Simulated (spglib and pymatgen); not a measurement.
Nd(NiSb)2 in I4/mmm

Space group I4/mmm (No. 139); a = b = 4.360 Å, c = 10.719 Å, α = β = γ = 90.00°

```csv
atom,site,symmetry,x,y,z
Nd,2a,4/mmm,0.0000,0.0000,0.0000
Ni,4d,-4m2,0.0000,0.5000,0.2500
Sb,4e,4mm,0.0000,0.0000,0.3642
```

The cell is strained by +3 % along [110]; perpendicular directions and fractional coordinates are kept.

### Question
Give the symmetry of the changed crystal and its independent sites.

### Answer
Orthorhombic, point group mmm (order 8, from 16), Pearson symbol oF20. Sites in one of the equivalent settings:

Space group Fmmm (No. 69); a = 6.166 Å, b = 6.351 Å, c = 10.719 Å, α = β = γ = 90.00°

```tsv
atom	site	symmetry	x	y	z
Nd	4a	mmm	0.0000	0.0000	0.0000
Ni	8f	222	0.2500	0.2500	0.2500
Sb	8i	mm2	0.0000	0.0000	0.3642
```

The structure is the DFT-relaxed one (GGA, GGA+U or r2SCAN) of Materials Project entry mp-568161. (spglib and pymatgen; tolerance 0.01 Å.)
